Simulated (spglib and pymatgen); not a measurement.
This cell was written in a non-standard basis with a shifted origin.

```
NaSm2Se3
1.0
    3.63492     6.23914     0.00000
   -3.63492     6.23914     0.00000
   -2.41374    12.47829     6.78672
Na Se Sm
2 6 4
Cartesian
 -2.28173  15.85348   5.51136
 -1.07486  13.79530   2.11800
 -3.50864  13.77958   3.80043
 -2.27600   7.54044   0.43557
  0.13916  11.70482   3.81468
  1.33315   9.63005   0.40707
  1.34603   5.46567   0.42132
  0.15205  15.86920   3.82893
 -1.07486   5.44958   2.11800
 -2.28173  20.02160   5.51136
 -2.28173  11.72092   5.51136
 -1.07486   9.62718   2.11800
```

Question: Reduce this cell to its standard setting and name the space group.

Answer: Monoclinic, point group 2/m, Pearson symbol mS24; the primitive cell holds 12 atoms. Sites, in one of the equivalent choices of origin:

Space group C2/c (No. 15); a = 7.2698 Å, b = 12.4783 Å, c = 7.2032 Å, α = γ = 90.00°, β = 109.58°

```
atom  site  symmetry       x       y       z
----  ----  --------  ------  ------  ------
Na      4e         2  0.0000  0.4175  0.2500
Sm      4e         2  0.0000  0.7487  0.2500
Sm      4e         2  0.0000  0.0835  0.2500
Se      8f         1  0.2525  0.4163  0.0021
Se      4d        -1  0.2500  0.2500  0.5000
```

The structure is the DFT-relaxed one (GGA, GGA+U or r2SCAN) of Materials Project entry mp-36966. (spglib and pymatgen; tolerance 0.01 Å.)
